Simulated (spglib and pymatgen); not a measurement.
## LaCuNi$_{4}$ in P-6m2

```cif
data_CuLaNi4
_chemical_formula_sum 'La1 Cu1 Ni4'
_space_group_name_H-M_alt 'P-6m2'
_space_group_IT_number 187
_space_group_name_Hall 'P -6 2'
_cell_length_a 4.99236
_cell_length_b 4.99236
_cell_length_c 3.93972
_cell_angle_alpha 90.000
_cell_angle_beta 90.000
_cell_angle_gamma 120.000
loop_
_atom_site_label
_atom_site_type_symbol
_atom_site_symmetry_multiplicity
_atom_site_Wyckoff_symbol
_atom_site_fract_x
_atom_site_fract_y
_atom_site_fract_z
_atom_site_occupancy
La1 La 1 e 0.66667 0.33333 0.00000 1
Cu1 Cu 1 a 0.00000 0.00000 0.00000 1
Ni1 Ni 1 c 0.33333 0.66667 0.00000 1
Ni2 Ni 3 k 0.16764 0.33528 0.50000 1
```

Task: How many optical modes are there at Γ, of which symmetry, and which show in IR and Raman spectra?

Result: Point group -6m2, 6 atoms in the primitive cell, 18 modes. Γ = A1' + A2' + 5E' + 4A2'' + E''. Acoustic: E' + A2''. IR active: 4E' + 3A2''. Raman active: A1' + 4E' + E''. Silent: A2'. (Labels as in phonopy's character tables, standard setting.)

Coordinates from mp-1222960 of the Materials Project (computed, not measured). Analysis: spglib and pymatgen, 0.01 Å.
